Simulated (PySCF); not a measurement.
C2H9NOSi2, SMILES N[Si@H]1OCC[SiH2]1. Heavy atoms are numbered as in [NH2:1][Si@H:2]1[O:3][CH2:4][CH2:5][SiH2:6]1. Hydrogens are named by the atom that carries them.

Geometry: PBE0-D3(BJ)/def2-SVP. The structure was generated by enumeration; whether it is a known compound was not checked. Other conformers were not sampled.

Level of theory: PySCF with M06-2X/def2-TZVP.

ESP charges are fitted to the potential on shells at 1.4 to 2.0 van der Waals radii. Atomic charges (e), one atom of each kind:

| atom | IAO | ESP fit |
|---|---|---|
| N1 (NH2) | -0.86 | -1.17 |
| Si2 (SiH) | 1.00 | 0.73 |
| O3 | -0.69 | -0.44 |
| C4 (CH2) | -0.03 | 0.02 |
| C5 (CH2) | -0.55 | -0.22 |
| Si6 (SiH2) | 0.42 | 0.10 |
| H on N1 | 0.27 | 0.44 |
| H on Si2 | -0.15 | -0.12 |
| H on C4 | 0.14 | 0.07 |
| H on C5 | 0.14 | 0.10 |
| H on Si6 | -0.11 | -0.04 |

Computed Mayer and Wiberg (Löwdin basis) orders of the bonds:
```tsv
bond	Mayer	Wiberg
N1–Si2	1.17	1.57
Si2–O3	1.08	1.45
O3–C4	0.95	1.50
C4–C5	0.91	1.26
Si2–Si6	0.95	0.99
C5–Si6	0.95	1.13
```
